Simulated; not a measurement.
Input for the program: R-RI-MP2/cc-pVQZ on C3H6O2 (SMILES CCC(=O)O). Files ending in .json are basis or fitting sets from the Basis Set Exchange.

Input for the program:
```yaml
crystal:
  periodic: [false, false, false]
  atoms:
    - {symbol: C, position_ang: [-1.45223581, 0.18461569, 0.26138098]}
    - {symbol: C, position_ang: [-0.21131093, -0.32599304, -0.45492111]}
    - {symbol: C, position_ang: [1.07347781, 0.13380916, 0.18457158]}
    - {symbol: O, position_ang: [1.17131241, 0.83136308, 1.15972636]}
    - {symbol: O, position_ang: [2.15610900, -0.33945880, -0.48021317]}
    - {symbol: H, position_ang: [-2.35223371, -0.17463170, -0.23857067]}
    - {symbol: H, position_ang: [-1.47615319, 1.27401083, 0.27387777]}
    - {symbol: H, position_ang: [-1.47384828, -0.15503891, 1.29659731]}
    - {symbol: H, position_ang: [-0.18862490, -0.00377630, -1.49964938]}
    - {symbol: H, position_ang: [-0.18629292, -1.41877076, -0.48685834]}
    - {symbol: H, position_ang: [2.93980052, -0.00612926, -0.01594132]}
basis:
  gaussian:
    orbitals: cc-pVQZ
    fitting: {mean_field: def2-universal-JKFIT, correlation: cc-pVQZ-RIFIT.json}
magnetization: {spin_polarized: false}
correlation: {method: mp2, electrons: outside_noble_gas}
scf: {lower_state_search: off}
```

The head of its log:

```
WARN dft: RAYON_NUM_THREADS=1 ignored (pool sized by the plan → 1); use --threads N
Functional definition: HF
these checks for a lower state are left out or cut short: stability, starts, cluster_reference, orbital_swaps, neighbouring_geometries, increment
integrals: 0.75 GiB planned
487 factors; integrals over basis functions are off by at most 3.9e0 eV
mean field: 1.15 GiB planned
mean field evaluation 1: about -7260.0760 eV, gradient 4.7e1 eV
mean field evaluation 2: about -7263.3678 eV, gradient 2.8e1 eV
mean field evaluation 4: about -7264.6177 eV, gradient 2.2e0 eV
mean field evaluation 8: about -7264.6316 eV, gradient 2.0e-6 eV
mean field -7264.63162426 eV, -266.9702880475 hartree, gradient 2.0e-6 eV, S^2 0.000000; 0 other end points of the search recorded, 0 dependent functions left out
5 core orbitals not correlated
990 factors; their error is unknown
reference -7264.63162426 eV, -266.9702880475 hartree; 15, 15 occupied and 435, 435 virtual orbitals, 990 factors
```

Question: Give the final energy of this run.

Answer: -268.0144 hartree.
